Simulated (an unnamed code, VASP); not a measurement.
# Cross-check of ZnSiMo (ZnSiMo in the AlB2 type) between VASP and the unnamed code

Wanted: the spread between two codes on one cell, functional and k mesh. The cell is generated by rule, not measured, and may not be a known phase. The cell is taken from a series of runs on this material, whose earlier steps may have relaxed, scaled, displaced or heated it; both programs get it as it stands.

Method: plane waves, with VASP 6.6.1 beside it; PBE, in the unnamed code.

The structure was built from a prototype and need not be the compound's stable phase.

## Step 1: The starting structure

It takes space group P-6m2 (No. 187, hexagonal). Conventional cell: a = 4.286 Å, b = 4.286 Å, c = 2.642 Å, α = 90.00°, β = 90.00°, γ = 120.00°. Nearest to Mo lie 2 Mo at 2.64 Å and 6 Zn at 2.80 Å and 6 Si at 2.80 Å. Nearest to Si lie 3 Zn at 2.47 Å and 2 Si at 2.64 Å and 6 Mo at 2.80 Å. Zn has 3 Si at 2.47 Å and 2 Zn at 2.64 Å and 6 Mo at 2.80 Å nearest. Farther neighbours are not listed.

Coordinates:

```cif
data_structure
_symmetry_space_group_name_H-M 'P-6m2'
_symmetry_Int_Tables_number 187
_cell_length_a 4.2856
_cell_length_b 4.2856
_cell_length_c 2.6425
_cell_angle_alpha 90.000
_cell_angle_beta 90.000
_cell_angle_gamma 120.000
_cell_volume 42.03
loop_
_atom_site_label
_atom_site_type_symbol
_atom_site_symmetry_multiplicity
_atom_site_Wyckoff_symbol
_atom_site_fract_x
_atom_site_fract_y
_atom_site_fract_z
_atom_site_occupancy
Mo1 Mo 1 a 0.00000 0.00000 0.00000 1
Si1 Si 1 d 0.33333 0.66667 0.50000 1
Zn1 Zn 1 f 0.66667 0.33333 0.50000 1
```

## Step 2: VASP: relaxation of cell and atoms, PBE

The relaxed volume is the usual yardstick between codes: in a stiff, nearly cubic crystal its relative difference is about their pressure difference at one cell divided by the bulk modulus.

Lines of VASP's logs that name or quote its potential files are left out.

File INCAR:

```
SYSTEM = ZnSiMo
PREC = Accurate
ENCUT = 500
EDIFF = 1E-07
NELM = 120
ISMEAR = 0
SIGMA = 0.1
LREAL = .FALSE.
ALGO = Normal
GGA = PE
NBANDS = 21
LASPH = .TRUE.
LORBIT = 11
LWAVE = .FALSE.
LCHARG = .FALSE.
ISIF = 3
IBRION = 2
NSW = 80
EDIFFG = -0.005
GGA_COMPAT = .FALSE.
NELMIN = 4
```

File POSCAR:

```
ZnSiMo
1.0
    4.2856400000      0.0000000000      0.0000000000
   -2.1428200000      3.7114730000      0.0000000000
    0.0000000000      0.0000000000      2.6424990000
Mo Si Zn
1 1 1
Direct
    0.0000000000      0.0000000000      0.0000000000
    0.3333333333      0.6666666667      0.5000000000
    0.6666666667      0.3333333333      0.5000000000
```

File KPOINTS:

```
Automatic mesh
0
Gamma
9 9 12
0 0 0
```

PAW data sets: Mo_sv, Si and Zn (PBE family, release 64).

Command:

```bash
mpirun -np 1 vasp_std
```

Numbers of over 12 decimals in the logs are rounded to 6 here.

Output:

```text
[banner, memory and clock lines left out]
running    1 mpi-ranks, on    1 nodes
 distrk:  each k-point on    1 cores,    1 groups
 distr:  one band on    1 cores,    1 groups

 POSCAR found type information on POSCAR MoSiZn
 POSCAR found :  3 types and       3 ions
 LDA part: xc-table for (Slater+PW92), standard interpolation
 POSCAR, INCAR and KPOINTS ok, starting setup
 FFT: planning ... GRIDC
 FFT: planning ... GRID_SOFT
 FFT: planning ... GRID
 WAVECAR not read
 entering main loop
       N       E                     dE             d eps       ncg     rms          rms(c)
DAV:   1     0.220852427543E+03    0.22085E+03   -0.14735E+04  3560   0.173E+03
DAV:   2    -0.708543326972E+01   -0.22794E+03   -0.21895E+03  3646   0.406E+02
DAV:   3    -0.180183166649E+02   -0.10933E+02   -0.10543E+02  4217   0.903E+01
DAV:   4    -0.181956169261E+02   -0.17730E+00   -0.17632E+00  3841   0.102E+01
DAV:   5    -0.181978392840E+02   -0.22224E-02   -0.22218E-02  4135   0.127E+00    0.153E+01
DAV:   6    -0.173669191974E+02    0.83092E+00   -0.37565E+00  4294   0.386E+01    0.594E+00
DAV:   7    -0.172805878489E+02    0.86331E-01   -0.38278E-01  3906   0.652E+00    0.346E+00
DAV:   8    -0.172531552420E+02    0.27433E-01   -0.73125E-02  4063   0.316E+00    0.495E-01
DAV:   9    -0.172500427163E+02    0.31125E-02   -0.99645E-03  4311   0.225E+00    0.312E-01
DAV:  10    -0.172497976105E+02    0.24511E-03   -0.10334E-03  5134   0.352E-01    0.121E-01
DAV:  11    -0.172497851471E+02    0.12463E-04   -0.19672E-04  4108   0.231E-01    0.258E-02
DAV:  12    -0.172497847134E+02    0.43368E-06   -0.10884E-05  4812   0.551E-02    0.861E-03
DAV:  13    -0.172497845221E+02    0.19131E-06   -0.75200E-07  4001   0.789E-03    0.304E-03
DAV:  14    -0.172497842741E+02    0.24804E-06   -0.72320E-08  2301   0.375E-03    0.516E-04
DAV:  15    -0.172497842611E+02    0.13022E-07   -0.17292E-08  1919   0.126E-03
   1 F= -.17249784E+02 E0= -.17245290E+02  d E =-.172498E+02
 curvature:   0.00 expect dE= 0.000E+00 dE for cont linesearch  0.000E+00
 trial: gam= 0.00000 g(F)=  0.879E-45 g(S)=  0.103E-02 ort = 0.000E+00 (trialstep = 0.100E+01)
 search vector abs. value=  0.103E-02
 bond charge predicted
       N       E                     dE             d eps       ncg     rms          rms(c)
DAV:   1    -0.172706697116E+02   -0.20885E-01   -0.34138E-01  3988   0.848E+00    0.122E+00
DAV:   2    -0.172529211794E+02    0.17749E-01   -0.85617E-02  4073   0.442E+00    0.322E-01
DAV:   3    -0.172503348438E+02    0.25863E-02   -0.65380E-03  4434   0.677E-01    0.195E-01
DAV:   4    -0.172497848049E+02    0.55004E-03   -0.13219E-03  4222   0.494E-01    0.903E-02
DAV:   5    -0.172496765084E+02    0.10830E-03   -0.12679E-04  5208   0.225E-01    0.510E-02
DAV:   6    -0.172496554964E+02    0.21012E-04   -0.30459E-05  5253   0.801E-02    0.596E-03
DAV:   7    -0.172496556189E+02   -0.12254E-06   -0.52446E-06  3908   0.198E-02    0.211E-03
DAV:   8    -0.172496558001E+02   -0.18116E-06   -0.12082E-07  2293   0.554E-03    0.669E-04
DAV:   9    -0.172496558333E+02   -0.33167E-07   -0.38425E-08  1879   0.254E-03
   2 F= -.17249656E+02 E0= -.17245100E+02  d E =0.128428E-03
 trial-energy change:    0.000128  1 .order    0.000107   -0.001030    0.001244
 step:   0.4390(harm=  0.4530)  dis= 0.00000  next Energy=   -17.250009 (dE=-0.224E-03)
 bond charge predicted
       N       E                     dE             d eps       ncg     rms          rms(c)
DAV:   1    -0.172566373327E+02   -0.69815E-02   -0.10710E-01  3993   0.472E+00    0.702E-01
DAV:   2    -0.172510297798E+02    0.56076E-02   -0.27255E-02  4084   0.256E+00    0.184E-01
DAV:   3    -0.172502019565E+02    0.82782E-03   -0.20511E-03  4379   0.369E-01    0.108E-01
DAV:   4    -0.172500392714E+02    0.16269E-03   -0.41032E-04  4269   0.282E-01    0.516E-02
DAV:   5    -0.172500109782E+02    0.28293E-04   -0.41606E-05  5196   0.130E-01    0.294E-02
DAV:   6    -0.172500103061E+02    0.67201E-06   -0.93402E-06  5311   0.456E-02    0.404E-03
DAV:   7    -0.172500105601E+02   -0.25396E-06   -0.17739E-06  3928   0.119E-02    0.119E-03
DAV:   8    -0.172500104377E+02    0.12239E-06   -0.43458E-08  1904   0.299E-03    0.398E-04
DAV:   9    -0.172500104260E+02    0.11691E-07   -0.12750E-08  1854   0.149E-03
   3 F= -.17250010E+02 E0= -.17245489E+02  d E =-.226165E-03
 curvature:  -0.23 expect dE=-0.125E-06 dE for cont linesearch -0.415E-07
 trial: gam=-0.01280 g(F)=  0.402E-45 g(S)=  0.553E-06 ort = 0.137E-04 (trialstep = 0.888E+00)
 search vector abs. value=  0.370E-06
 reached required accuracy - stopping structural energy minimisation
```

OUTCAR, selected parts (step 2):

```text
ion  position               nearest neighbor table
   1  0.000  0.000  0.000-   2 2.80   2 2.80   3 2.80   3 2.80   2 2.80   3 2.80   2 2.80   3 2.80
                             3 2.80   3 2.80   2 2.80   2 2.80
   2  0.333  0.667  0.500-   3 2.47   3 2.47   3 2.47   1 2.80   1 2.80   1 2.80   1 2.80   1 2.80
                             1 2.80
   3  0.667  0.333  0.500-   2 2.47   2 2.47   2 2.47   1 2.80   1 2.80   1 2.80   1 2.80   1 2.80
                             1 2.80

  LATTYP: Found a hexagonal cell.
 ALAT       =     4.2856400000
 C/A-ratio  =     0.6165937876

 Subroutine GETGRP returns: Found 12 space group operations
 (whereof 12 operations were pure point group operations)

The static configuration has the point symmetry D_3h.

 Found     84 irreducible k-points:

   k-points           NKPTS =     84   k-points in BZ     NKDIM =     84   number of bands    NBANDS=     21

   dimension x,y,z NGX =    32 NGY =   32 NGZ =   20
   dimension x,y,z NGXF=    64 NGYF=   64 NGZF=   40

   ENCUT  =  500.0 eV  36.75 Ry    6.06 a.u.   7.81  7.81  4.82*2*pi/ulx,y,z

   NELECT =      30.0000    total number of electrons

 k-points in reciprocal lattice and weights: Automatic mesh
   0.00000000  0.00000000  0.00000000       0.001
   0.11111111 -0.00000000  0.00000000       0.006
   0.22222222 -0.00000000  0.00000000       0.006
   0.33333333 -0.00000000  0.00000000       0.006
   0.44444444 -0.00000000  0.00000000       0.006
   0.11111111  0.11111111  0.00000000       0.006
   0.22222222  0.11111111  0.00000000       0.012
   0.33333333  0.11111111  0.00000000       0.012
   0.44444444  0.11111111  0.00000000       0.006
[...]
0.33333333  0.22222222  0.50000000       0.012
   0.33333333  0.33333333  0.50000000       0.002

 average (electrostatic) potential at core
       1 -72.0784       2 -80.6590       3 -30.6943

 E-fermi :   9.5946

 k-point     1 :       0.0000    0.0000    0.0000
  band No.  band energies     occupation
    ...
     10       1.9987      2.00000
     11       4.9526      2.00000
     12       4.9526      2.00000
     13       5.8653      2.00000
     14       7.8750      2.00000
     15      10.7891      0.00000
     16      10.7891      0.00000
     17      11.3778      0.00000
     18      11.3778      0.00000
     19      13.9752      0.00000
    ...

 k-point     2 :       0.1111   -0.0000    0.0000
  band No.  band energies     occupation
    ...
     10       1.9985      2.00000
     11       4.4111      2.00000
     12       5.0177      2.00000
     13       5.9274      2.00000
     14       8.5490      2.00000
     15      10.1302      0.00000
     16      10.4275      0.00000
     17      11.3144      0.00000
     18      11.3734      0.00000
     19      14.3948      0.00000
    ...

 k-point     3 :       0.2222   -0.0000    0.0000
  band No.  band energies     occupation
    ...
     10       1.9981      2.00000
     11       3.5047      2.00000
     12       5.2066      2.00000
     13       5.9015      2.00000
     14       8.9544      2.00000
     15       9.6775      0.24078
     16      10.0535      0.00000
     17      11.1691      0.00000
     18      11.3622      0.00000
     19      14.9350      0.00000
    ...

  Total        0.0040386      0.0040386     -0.0013327      0.0000000      0.0000000      0.0000000
  in kB        0.1534705      0.1534705     -0.0506458      0.0000000      0.0000000      0.0000000
  external PRESSURE =       0.0854317 kB  Pullay stress =       0.0000000 kB

  energy-cutoff  :      500.00
  volume of cell :       42.16
      direct lattice vectors                 reciprocal lattice vectors
     4.289681455  0.000000000 -0.000000000     0.233117543  0.134590480  0.000000000
    -2.144840728  3.714973002  0.000000000     0.000000000  0.269180960  0.000000000
     0.000000000 -0.000000000  2.645642000     0.000000000  0.000000000  0.377980089

 POSITION                                       TOTAL-FORCE (eV/Angst)
 -----------------------------------------------------------------------------------
      0.00000     -0.00000      0.00000         0.000000      0.000000      0.000000
     -0.00000      2.47665      1.32282        -0.000000      0.000000      0.000000
      2.14484      1.23832      1.32282         0.000000     -0.000000      0.000000
 -----------------------------------------------------------------------------------
    total drift:                                0.000001     -0.000002      0.000000

  FREE ENERGIE OF THE ION-ELECTRON SYSTEM (eV)
  ---------------------------------------------------
  free  energy   TOTEN  =       -17.2500104260 eV

  energy  without entropy=      -17.2409673256  energy(sigma->0) =      -17.24548888

 reached required accuracy - stopping structural energy minimisation

 total charge
# of ion       s       p       d       tot
------------------------------------------
    1        2.279   6.151   4.063  12.493
    2        0.721   0.840   0.000   1.561
    3        0.600   0.640   9.740  10.980
--------------------------------------------------
tot          3.600   7.630  13.803  25.034

[... 3 further parts left out ...]
```

CONTCAR:

```
ZnSiMo
   1.00000000000000
     4.2896814550357636    0.0000000000000000   -0.0000000000000000
    -2.1448407275178818    3.7149730024138541    0.0000000000000000
     0.0000000000000000   -0.0000000000000000    2.6456420003307874
  Mo              Si              Zn
     1     1     1
Direct
     0.0000000000000000    0.0000000000000000    0.0000000000000000
     0.3333333332999970    0.6666666667000030    0.5000000000000000
     0.6666666667000030    0.3333333332999970    0.5000000000000000
```

The run keeps the 12 symmetry operations of its start, so it cannot find a distortion of lower symmetry.

(Continued in part 2 of 2.)

[Lines on the potential files, build, host, timing and source positions are cut from VASP's logs without a mark.]

[Logs are printed without paths, hosts, clocks, repeated set-up lines and the standing remarks that a program may print on its own settings, such as how far it seeks lower states.]

[Hosts, paths, dates, database ids (printed as entryN), source tags and the programs' standing remarks are cut or masked in the printed files.]

[VASP runs that did not converge can be left out without a line of their own.]
